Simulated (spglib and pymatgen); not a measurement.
## LiCeO2: one structure

This cell was written in a non-standard basis with a shifted origin.

```yaml
crystal:
  lattice:
    - [1.75635, 4.30659, 5.49998]
    - [-2.54036, 1.70324, 8.91056]
    - [2.16771, -5.31355, -1.32500]
  atoms:
    - { symbol: Ce, position: [0.23573, 0.89818, 0.93196] }
    - { symbol: Ce, position: [0.62579, 0.39818, 0.22472] }
    - { symbol: Ce, position: [0.09073, 0.54318, 0.43196] }
    - { symbol: Ce, position: [0.48079, 0.04318, 0.72472] }
    - { symbol: Li, position: [0.17246, 0.83819, 0.34450] }
    - { symbol: Li, position: [0.80904, 0.33819, 0.81218] }
    - { symbol: Li, position: [0.90748, 0.60317, 0.84450] }
    - { symbol: Li, position: [0.54406, 0.10317, 0.31218] }
    - { symbol: O, position: [0.62488, 0.21758, 0.75227] }
    - { symbol: O, position: [0.68919, 0.83341, 0.08871] }
    - { symbol: O, position: [0.02733, 0.10795, 0.56797] }
    - { symbol: O, position: [0.11868, 0.22378, 0.25227] }
    - { symbol: O, position: [0.41465, 0.60795, 0.58871] }
    - { symbol: O, position: [0.09164, 0.72378, 0.90441] }
    - { symbol: O, position: [0.59784, 0.71758, 0.40441] }
    - { symbol: O, position: [0.30187, 0.33341, 0.06797] }
```

Q: Determine the space group and list the independent atoms.

A: Monoclinic, point group 2/m, Pearson symbol mP16; the primitive cell holds 16 atoms. Sites, in one of the equivalent choices of origin:

Space group P2₁/c (No. 14); a = 5.890 Å, b = 6.072 Å, c = 5.817 Å, α = γ = 90.00°, β = 104.06°

| atom | site | symmetry | x | y | z |
|---|---|---|---|---|---|
| Li | 4e | 1 | 0.3345 | 0.3675 | 0.3183 |
| Ce | 4e | 1 | 0.7986 | 0.4275 | 0.1950 |
| O | 4e | 1 | 0.0896 | 0.2469 | 0.0135 |
| O | 4e | 1 | 0.5667 | 0.1373 | 0.3063 |

Coordinates from mp-8412 of the Materials Project (computed, not measured). (spglib and pymatgen; tolerance 0.01 Å.)
